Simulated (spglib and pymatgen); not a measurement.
Simulated powder pattern, Fe Kα, λ = 1.93735 Å (kinematic, ideal powder, no thermal factors, no anomalous dispersion; the 14 strongest lines at most, above 1 %, up to 2θ = 90°):

```tsv
2θ (°)	I/Imax (%)
13.19	87
20.34	100
27.31	17
29.46	65
30.85	71
33.28	55
40.30	21
41.87	67
43.27	23
43.39	16
47.64	17
49.87	20
50.15	25
55.19	16
```

### Question
Which structure gives this pattern?
A) SnH4(ClO)2, P2₁/c (No. 14), a = 9.2493 Å, b = 7.2235 Å, c = 8.9984 Å, α = γ = 90.00°, β = 114.21°
B) Sr2SnH8O8, P2₁/c (No. 14), a = 6.8645 Å, b = 10.5081 Å, c = 6.1696 Å, α = γ = 90.00°, β = 112.22°
C) SnH10Br4O5, C2/c (No. 15), a = 13.0288 Å, b = 10.3884 Å, c = 9.1047 Å, α = γ = 90.00°, β = 104.20°
D) Cu2H3ClO3, Pnma (No. 62), a = 6.0821 Å, b = 6.9531 Å, c = 9.1865 Å, α = β = γ = 90.00°

### Answer
A, SnH4(ClO)2, P2₁/c (No. 14), a = 9.2493 Å, b = 7.2235 Å, c = 8.9984 Å, α = γ = 90.00°, β = 114.21°

Other candidates: Cu2H3ClO3, DFT-relaxed, Materials Project mp-510547; Sr2SnH8O8, DFT-relaxed, Materials Project mp-766178; SnH10Br4O5, DFT-relaxed, Materials Project mp-1200406.

Structure: Materials Project mp-721686, relaxed with DFT. By spglib and pymatgen, symprec 0.01 Å.
